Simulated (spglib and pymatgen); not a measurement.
**Er(NiGe)2 in I4/mmm**

Space group I4/mmm (No. 139); a = b = 4.014 Å, c = 9.690 Å, α = β = γ = 90.00°

```json
[
 {"atom": "Er", "site": "2a", "symmetry": "4/mmm", "x": "0.0000", "y": "0.0000", "z": "0.0000"},
 {"atom": "Ni", "site": "4d", "symmetry": "-4m2", "x": "0.0000", "y": "0.5000", "z": "0.2500"},
 {"atom": "Ge", "site": "4e", "symmetry": "4mm", "x": "0.0000", "y": "0.0000", "z": "0.3718"}
]
```

### Question
Expand the sites to the full conventional cell.

### Answer
10 atoms, in fractional coordinates:

| atom | x | y | z |
|---|---|---|---|
| Er | 0.0000 | 0.0000 | 0.0000 |
| Er | 0.5000 | 0.5000 | 0.5000 |
| Ni | 0.0000 | 0.5000 | 0.2500 |
| Ni | 0.0000 | 0.5000 | 0.7500 |
| Ni | 0.5000 | 0.0000 | 0.2500 |
| Ni | 0.5000 | 0.0000 | 0.7500 |
| Ge | 0.0000 | 0.0000 | 0.3718 |
| Ge | 0.0000 | 0.0000 | 0.6282 |
| Ge | 0.5000 | 0.5000 | 0.1282 |
| Ge | 0.5000 | 0.5000 | 0.8718 |

Structure: Materials Project mp-4865, relaxed with DFT. (spglib and pymatgen; tolerance 0.01 Å.)
